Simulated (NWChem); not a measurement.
```tsv
	SMILES	formula	geometry optimised at
A	O=CCO[SiH3]	C2H6O2Si	PBE0/def2-SVP
B	[AsH2]BF	BAsH3F	PBE0/def2-SVP
C	C1O[SiH2][SiH2]N=1	CH5NOSi2	B3LYP/6-31G* (spherical d)
D	[OH][Al]([OH])[SeH]	AlH3SeO2	PBE0/def2-SVP
```

Task: Rank by dipole moment, lowest first, as NWChem gives it at B3LYP/aug-cc-pVDZ. Flexible species stand in one conformer each, which need not be the lowest.

Result: B (0.67 D), D (1.02 D), C (1.46 D), A (3.38 D)
